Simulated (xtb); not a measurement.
xtb input (GFN2-xTB):

```bash
xtb mol.xyz --gfn 2 --sp --chrg 1 --uhf 0
```
mol.xyz:
```
2

Be    -0.00000000    -0.00000000    -0.91584085
F      0.00000000     0.00000000     0.40704038
```

End of the output:

```
         :::::::::::::::::::::::::::::::::::::::::::::::::::::
         ::                     SUMMARY                     ::
         :::::::::::::::::::::::::::::::::::::::::::::::::::::
         :: total energy              -4.880691231940 Eh    ::
         :: gradient norm              0.011292693321 Eh/a0 ::
         :: HOMO-LUMO gap              4.392829599503 eV    ::
         ::.................................................::
         :: SCC energy                -4.911212286541 Eh    ::
         :: -> isotropic ES            0.129954576244 Eh    ::
         :: -> anisotropic ES         -0.002061315581 Eh    ::
         :: -> anisotropic XC         -0.009234595647 Eh    ::
Note: The following floating-point exceptions are signalling: IEEE_INVALID_FLAG IEEE_UNDERFLOW_FLAG IEEE_DENORMAL
normal termination of xtb
         :: -> dispersion             -0.000148708439 Eh    ::
         :: repulsion energy           0.030521054601 Eh    ::
         :: add. restraining           0.000000000000 Eh    ::
         :: total charge               1.000000000000 e     ::
         :::::::::::::::::::::::::::::::::::::::::::::::::::::

           -------------------------------------------------
          |                Property Printout                |
           -------------------------------------------------

    * Orbital Energies and Occupations

         #    Occupation            Energy/Eh            Energy/eV
      -------------------------------------------------------------
         1        2.0000           -1.2243393             -33.3160
         2        2.0000           -0.9312529             -25.3407
         3        2.0000           -0.9312529             -25.3407
         4        2.0000           -0.9216324             -25.0789 (HOMO)
         5                         -0.7601989             -20.6861 (LUMO)
         6                         -0.6868050             -18.6889
         7                         -0.6868050             -18.6889
         8                         -0.0878489              -2.3905
      -------------------------------------------------------------
                  HL-Gap            0.1614335 Eh            4.3928 eV
             Fermi-level           -0.8409156 Eh          -22.8825 eV

     #   Z          covCN         q      C6AA      α(0)
     1   4 Be       0.668     0.854    55.429    22.023
     2   9 F        0.668     0.146     8.230     3.386

 Mol. C6AA /au·bohr⁶  :         91.968243
 Mol. C8AA /au·bohr⁸  :       3392.140649
 Mol. α(0) /au        :         25.409590

Wiberg/Mayer (AO) data.
largest (>0.10) Wiberg bond orders for each atom

 ---------------------------------------------------------------------------
     #   Z sym  total        # sym  WBO       # sym  WBO       # sym  WBO
 ---------------------------------------------------------------------------
     1   4 Be   1.885 --     2 F    1.885
     2   9 F    1.885 --     1 Be   1.885
 ---------------------------------------------------------------------------

Topologies differ in total number of bonds
Writing topology from bond orders to xtbtopo.mol

molecular dipole:
                 x           y           z       tot (Debye)
 q only:        0.000       0.000      -1.367
   full:        0.000       0.000      -2.470       6.278
molecular quadrupole (traceless):
                xx          xy          yy          xz          yz          zz
 q only:       -1.323       0.000      -1.323       0.000       0.000       2.645
  q+dip:       -3.311       0.000      -3.311      -0.000      -0.000       6.622
   full:       -2.650      -0.000      -2.650      -0.000      -0.000       5.300

           -------------------------------------------------
          | TOTAL ENERGY               -4.880691231940 Eh   |
          | GRADIENT NORM               0.011292693321 Eh/α |
          | HOMO-LUMO GAP               4.392829599503 eV   |
           -------------------------------------------------

------------------------------------------------------------------------
------------------------------------------------------------------------
 total:
 SCF:
```
